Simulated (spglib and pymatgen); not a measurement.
# K2SnHgSe4: a form to analyse

```cif
data_Hg2K4Se8Sn2
_chemical_formula_sum 'K4 Sn2 Hg2 Se8'
_space_group_name_H-M_alt 'I-42m'
_space_group_IT_number 121
_space_group_name_Hall 'I -4 2'
_cell_length_a 8.23769
_cell_length_b 8.23769
_cell_length_c 7.13851
_cell_angle_alpha 90.000
_cell_angle_beta 90.000
_cell_angle_gamma 90.000
loop_
_atom_site_label
_atom_site_type_symbol
_atom_site_symmetry_multiplicity
_atom_site_Wyckoff_symbol
_atom_site_fract_x
_atom_site_fract_y
_atom_site_fract_z
_atom_site_occupancy
K1 K 4 c 0.00000 0.50000 0.00000 1
Sn1 Sn 2 b 0.00000 0.00000 0.50000 1
Hg1 Hg 2 a 0.00000 0.00000 0.00000 1
Se1 Se 8 i 0.17122 0.17122 0.26940 1
```

With the formal charges K +1, Sn +4, Hg +2, Se -2, give the electrostatic site potentials and the Ewald energy per formula unit.

Ewald energy -152.87 eV per K2SnHgSe4 (-14749 kJ/mol). Potentials: K (4c) -8.63 V, Sn (2b) -29.54 V, Hg (2a) -16.08 V, Se (8i) 17.27 V (zero of potential: the cell average). This is the point-charge term alone, without repulsion, polarisation or covalency.

Coordinates from mp-568968 of the Materials Project (computed, not measured). By spglib and pymatgen, symprec 0.01 Å.
